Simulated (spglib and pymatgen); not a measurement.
The cell below is in an arbitrary setting: basis, origin, orientation and order of atoms are not standard.

```xyz
20
Lattice="0.0000 7.1113 -6.8540 -7.1113 0.0000 0.0000 7.1113 7.1113 0.0000" Properties=species:S:1:pos:R:3 pbc="T T T"
Ni     6.0562    13.8433    -6.5634
Ni     2.5006     4.9595    -0.1860
Ni     0.7175     3.1764    -0.1860
Ni     0.7175    10.2876    -3.1364
Ni    -1.0550     6.7320    -3.6130
Ni     4.2732     8.5151    -3.6130
Ni    -2.8381     8.5151    -6.5634
Ni    -4.6107     4.9595    -3.1364
Sn    -5.5022     7.6235    -6.8017
Sn    -1.9466    11.1792    -6.8017
Sn    -1.9466     4.0679    -3.3747
Sn     1.6091     7.6235    -3.3747
Zr     2.7110    10.0773    -5.0882
Zr     0.3055     5.3715    -1.6612
Zr     4.0628     6.5217    -1.6612
Zr    -3.2501     6.3200    -5.0882
Zr     0.5072    12.2811    -5.0882
Zr    -4.1986     2.7644    -1.6612
Zr    -0.6430     8.9271    -5.0882
Zr     6.2666     8.7254    -1.6612
```

Problem. What is the symmetry of this crystal? Give space group, standard cell and sites.

Solution. Tetragonal, point group 4/mmm, Pearson symbol tP20; the primitive cell holds 20 atoms. Sites, in one of the equivalent choices of origin:

Space group P4₂/mnm (No. 136); a = b = 7.111 Å, c = 6.854 Å, α = β = γ = 90.00°

| atom | site | symmetry | x | y | z |
|---|---|---|---|---|---|
| Zr | 4f | m.2m | 0.1833 | 0.1833 | 0.0000 |
| Zr | 4g | m.2m | 0.8450 | 0.8450 | 0.5000 |
| Ni | 8j | ..m | 0.3746 | 0.3746 | 0.2848 |
| Sn | 4d | -4.. | 0.0000 | 0.5000 | 0.2500 |

Coordinates from mp-510040 of the Materials Project (computed, not measured). Worked out with spglib and pymatgen to 0.01 Å.
